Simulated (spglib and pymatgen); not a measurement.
# HfFe2 in P6₃/mmc

```cif
data_Fe16Hf8
_chemical_formula_sum 'Hf8 Fe16'
_space_group_name_H-M_alt 'P63/mmc'
_space_group_IT_number 194
_space_group_name_Hall '-P 6c 2c'
_cell_length_a 4.96843
_cell_length_b 4.96843
_cell_length_c 16.22314
_cell_angle_alpha 90.000
_cell_angle_beta 90.000
_cell_angle_gamma 120.000
loop_
_atom_site_label
_atom_site_type_symbol
_atom_site_symmetry_multiplicity
_atom_site_Wyckoff_symbol
_atom_site_fract_x
_atom_site_fract_y
_atom_site_fract_z
_atom_site_occupancy
Hf1 Hf 4 e 0.00000 0.00000 0.09406 1
Hf2 Hf 4 f 0.66667 0.33333 0.15613 1
Fe1 Fe 4 f 0.33333 0.66667 0.12440 1
Fe2 Fe 6 g 0.50000 0.50000 0.50000 1
Fe3 Fe 6 h 0.16555 0.33111 0.25000 1
```

Do the factor-group analysis of the Γ-point phonons.

Point group 6/mmm, 24 atoms in the primitive cell, 72 modes. Γ = 4A1g + A2g + 4B1g + 4E1g + 5E2g + A1u + 6A2u + 2B1u + 6B2u + 8E1u + 7E2u. Acoustic: A2u + E1u. IR active: 5A2u + 7E1u. Raman active: 4A1g + 4E1g + 5E2g. Silent: A2g + 4B1g + A1u + 2B1u + 6B2u + 7E2u. (Labels as in phonopy's character tables, standard setting.)

Structure: Materials Project mp-1191401, relaxed with DFT. (spglib and pymatgen; tolerance 0.01 Å.)
